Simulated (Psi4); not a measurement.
Br₄Ge, quintet, at a GFN2-xTB geometry of the parent state (a higher spin typed on purpose: for a closed-shell molecule this is an excited state); BLYP/3-21G (Psi4).

Psi4 was given this input:
```
memory 2 GB

molecule {
0 5
Br    2.02535694   -0.86834349    0.82053862
Ge    0.00000000    0.00000000   -0.00000000
Br   -1.12672042   -1.66192741   -1.22387628
Br   -1.34295025    0.69271028    1.80166919
Br    0.44431373    1.83756062   -1.39833153
}

set {
  basis 3-21g
  reference uks
}

energy('blyp')
print_variables()
```

The log (banner, timings and long lists left out):

```
   => Loading Basis Set <=

    Name: 3-21G
    Role: ORBITAL
    Keyword: BASIS

         ---------------------------------------------------------
                                   SCF
               by Justin Turney, Rob Parrish, Andy Simmonett
                          and Daniel G. A. Smith
                              UKS Reference
         ---------------------------------------------------------

  ==> Geometry <==

    Molecular point group: c1
    Full point group: Td

    Geometry (in Angstrom), charge = 0, multiplicity = 5:

       Center              X                  Y                   Z               Mass
    ------------   -----------------  -----------------  -----------------  -----------------
         BR           2.025356940000    -0.868343490000     0.820538620000    78.918337600000
         GE          -0.000000000000     0.000000000000     0.000000000000    73.921177761000
         BR          -1.126720420000    -1.661927410000    -1.223876280000    78.918337600000
         BR          -1.342950250000     0.692710280000     1.801669190000    78.918337600000
         BR           0.444313730000     1.837560620000    -1.398331530000    78.918337600000

  Running in c1 symmetry.

  Rotational constants: A =      0.01449  B =      0.01449  C =      0.01449 [cm^-1]
  Rotational constants: A =    434.30468  B =    434.30468  C =    434.30468 [MHz]
  Nuclear repulsion = 2021.085975614302470

  Charge       = 0
  Multiplicity = 5
  Electrons    = 172
  Nalpha       = 88
  Nbeta        = 84

  ==> Algorithm <==

  SCF Algorithm Type is DF.
  DIIS enabled.
  MOM disabled.
  Fractional occupation disabled.
  Guess Type is SAD.
  Energy threshold   = 1.00e-06
  Density threshold  = 1.00e-06
  Integral threshold = 1.00e-12

  ==> Primary Basis <==

  Basis Set: 3-21G
    Blend: 3-21G
    Number of shells: 50
    Number of basis functions: 115
    Number of Cartesian functions: 115
    Spherical Harmonics?: false
    Max angular momentum: 2

  ==> DFT Potential <==

   => LibXC <=

    Version 7.1.2
    S. Lehtola, C. Steigemann, M. J. T. Oliveira, and M. A. L. Marques,  SoftwareX 7, 1–5 (2018) (10.1016/j.softx.2017.11.002)

   => Composite Functional: BLYP <=

    BLYP GGA Exchange-Correlation Functional

    P.J. Stephens et. al., J. Phys. Chem., 98, 11623-11627, 1994
    B. Miehlich et. al., Chem. Phys. Lett., 157(3), 200-206 1989

    Deriv               =              1
    GGA                 =           TRUE
    Meta                =          FALSE

    Exchange Hybrid     =          FALSE
    MP2 Hybrid          =          FALSE

   => Exchange Functionals <=

    1.0000     XC_GGA_X_B88

   => Correlation Functionals <=

    1.0000     XC_GGA_C_LYP

   => LibXC Density Thresholds  <==

    XC_GGA_C_LYP:  1.00E-14
    XC_GGA_X_B88:  1.00E-15

   => Molecular Quadrature <=

    Radial Scheme          =       TREUTLER
    Pruning Scheme         =           NONE
    Nuclear Scheme         =       TREUTLER

    Blocking Scheme        =         OCTREE
    BS radius alpha        =              1
    Pruning alpha          =              1
    Radial Points          =             75
    Spherical Points       =            302
    Total Points           =         103318
    Total Blocks           =            865
    Max Points             =            256
    Max Functions          =             75
    Weights Tolerance      =       1.00E-15

   => Loading Basis Set <=

    Name: (3-21G AUX)
    Role: JKFIT
    Keyword: DF_BASIS_SCF

  ==> Integral Setup <==

  SCF_SUBTYPE=INCORE selected. In-core MEM_DF algorithm will be used.
  Using in-core AOs.

  ==> MemDFJK: Density-Fitted J/K Matrices <==

    J tasked:                   Yes
    K tasked:                    No
    wK tasked:                   No
    Algorithm:                 Core
    Schwarz Cutoff:           1E-12
    Mask sparsity (%):      26.6011
    Fitting Condition:        1E-10

   => Auxiliary Basis Set <=

  Basis Set: (3-21G AUX)
[...]
   @DF-UKS iter  33: -12313.96790074011005   -2.91311e-04   3.52149e-04 DIIS/ADIIS
   @DF-UKS iter  34: -12313.97014436164500   -2.24362e-03   1.32045e-04 DIIS/ADIIS
   @DF-UKS iter  35: -12313.96994946833183    1.94893e-04   1.70525e-04 DIIS/ADIIS
   @DF-UKS iter  36: -12313.96990854338583    4.09249e-05   1.76779e-04 DIIS/ADIIS
   @DF-UKS iter  37: -12313.97038534119383   -4.76798e-04   6.80078e-05 DIIS
   @DF-UKS iter  38: -12313.97045992175117   -7.45806e-05   3.13933e-05 DIIS
   @DF-UKS iter  39: -12313.97046420253355   -4.28078e-06   2.64263e-05 DIIS
   @DF-UKS iter  40: -12313.97044920440021    1.49981e-05   3.84803e-05 DIIS
   @DF-UKS iter  41: -12313.97044733397706    1.87042e-06   3.99730e-05 DIIS
   @DF-UKS iter  42: -12313.97045952812732   -1.21942e-05   3.13892e-05 DIIS
   @DF-UKS iter  43: -12313.97047604188629   -1.65138e-05   1.27851e-05 DIIS
   @DF-UKS iter  44: -12313.97047909785397   -3.05597e-06   3.42931e-06 DIIS
   @DF-UKS iter  45: -12313.97047905601903    4.18349e-08   3.72581e-06 DIIS
   @DF-UKS iter  46: -12313.97047928922075   -2.33202e-07   1.47111e-06 DIIS
   @DF-UKS iter  47: -12313.97047931009365   -2.08729e-08   1.05479e-06 DIIS
   @DF-UKS iter  48: -12313.97047932914211   -1.90485e-08   3.62659e-07 DIIS
  Energy and wave function converged.

  ==> Post-Iterations <==

   Electrons on quadrature grid:
      Nalpha   =   87.9999821043 ; deviation = -1.790e-05
      Nbeta    =   83.9999830383 ; deviation = -1.696e-05
      Ntotal   =  171.9999651426 ; deviation = -3.486e-05

   @Spin Contamination Metric:   6.832684979E-04
   @S^2 Expected:                6.000000000E+00
   @S^2 Observed:                6.000683268E+00
   @S   Expected:                2.000000000E+00
   @S   Observed:                2.000000000E+00

    Orbital Energies [Eh]
    ---------------------

    Alpha Occupied:

[...]
      88A     -0.013985

    Alpha Virtual:

[...]
    Beta Occupied:

[...]
    Beta Virtual:

[...]
     115A     24.794043

    Final Occupation by Irrep:
              A
    DOCC [    84 ]
    SOCC [     4 ]
    NA   [    88 ]
    NB   [    84 ]

  @DF-UKS Final Energy: -12313.97047932914211

   => Energetics <=

    Nuclear Repulsion Energy =           2021.0859756143024697
    One-Electron Energy =              -21206.1669815361565270
    Two-Electron Energy =                7315.9919502760149044
    DFT Exchange-Correlation Energy =    -444.8814236833033533
    Empirical Dispersion Energy =           0.0000000000000000
    VV10 Nonlocal Energy =                  0.0000000000000000
    Total Energy =                     -12313.9704793291421083

  UHF NO Occupations:
  HONO-2 :   86  A 1.0000000
  HONO-1 :   87  A 1.0000000
  HONO-0 :   88  A 1.0000000
  LUNO+0 :   89  A 0.0001035
  LUNO+1 :   90  A 0.0000521
  LUNO+2 :   91  A 0.0000371
  LUNO+3 :   92  A 0.0000371

Computation Completed

Properties will be evaluated at   0.000000,   0.000000,   0.000000 [a0]

Properties computed using the SCF density matrix

 Multipole Moments:

 ------------------------------------------------------------------------------------
     Multipole            Electronic (a.u.)      Nuclear  (a.u.)        Total (a.u.)
 ------------------------------------------------------------------------------------

 L = 1.  Multiply by 2.5417464519 to convert [e a0] to [Debye]
 Dipole X            :         -0.0002347            0.0000000           -0.0002347
 Dipole Y            :         -0.0003147            0.0000000           -0.0003147
 Dipole Z            :          0.0000239           -0.0000000            0.0000239
 Magnitude           :                                                    0.0003933

 ------------------------------------------------------------------------------------

  Variable Map:
  ----------------------------------------------------------------------------
[...]
  Array Variable Map:
  ----------------------------------------------------------------------------
[...]
[...]
```
